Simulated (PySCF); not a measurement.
Gas-phase reaction: Br₂ + 2 HF ⇌ 2 HBr + F₂

Computed with PySCF (xtb for GFN2) and rigid-rotor harmonic-oscillator thermochemistry at 1 bar. The comparison is the NASA 1993 polynomial table, which mixes measured and estimated data. † marks an energy on the PBE0/def2-TZVP geometry and frequencies; other levels use their own. MP2 freezes the core. All species are closed-shell singlets. B3LYP is the form with VWN-RPA correlation. Br: all electrons, no relativistic terms. MP2 isn't extrapolated to the basis-set limit; its ΔH°(298 K) is 403.1 kJ in def2-SVP and 452.8 kJ in def2-TZVPP. The harmonic model lacks anharmonicity and excited electronic states, which grow with temperature; levels with a mode under 35 cm⁻¹ are left out.

| level | ΔH°(298 K), kJ | minus table | ΔG°(1200 K), kJ |
|---|---|---|---|
| table | 441.3 | - | 434.2 |
| B3LYP/def2-TZVP† | 413.8 | -27.5 | 408.0 |
| BLYP/def2-TZVP† | 393.4 | -47.9 | 387.6 |
| GFN2-xTB | 306.0 | -135.3 | 299.8 |
| M06-2X/def2-TZVP† | 444.9 | 3.6 | 439.1 |
| MP2/def2-TZVPP† | 452.8 | 11.5 | 446.9 |
| PBE/def2-SVP | 347.3 | -94.0 | 341.8 |
